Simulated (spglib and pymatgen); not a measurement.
Simulated powder pattern, Fe Kα, λ = 1.93735 Å (kinematic, ideal powder, no thermal factors, no anomalous dispersion; the 14 strongest lines at most, above 1 %, up to 2θ = 90°):

```tsv
2θ (°)	I/Imax (%)
28.60	99
28.78	18
41.03	100
44.34	18
44.46	60
53.72	21
59.21	45
59.31	62
59.61	30
67.15	44
67.43	18
81.62	13
88.73	20
88.99	31
```

Task: Which structure gives this pattern?
A) SrAlSi, P-6m2 (No. 187), a = b = 4.2498 Å, c = 4.7795 Å, α = β = 90.00°, γ = 120.00°
B) SrAl9Co2, P6/mmm (No. 191), a = b = 7.8430 Å, c = 3.8974 Å, α = β = 90.00°, γ = 120.00°
C) SrAlGe, P-6m2 (No. 187), a = b = 4.2965 Å, c = 4.7790 Å, α = β = 90.00°, γ = 120.00°
D) Sr(AlGa)2, I4/mmm (No. 139), a = b = 4.3597 Å, c = 11.0058 Å, α = β = γ = 90.00°

Result: B, SrAl9Co2, P6/mmm (No. 191), a = b = 7.8430 Å, c = 3.8974 Å, α = β = 90.00°, γ = 120.00°

Other candidates: SrAlGe, DFT-relaxed, Materials Project mp-13311; SrAlSi, DFT-relaxed, Materials Project mp-3698; Sr(AlGa)2, DFT-relaxed, Materials Project mp-1207102.

Coordinates from mp-16491 of the Materials Project (computed, not measured). By spglib and pymatgen, symprec 0.01 Å.
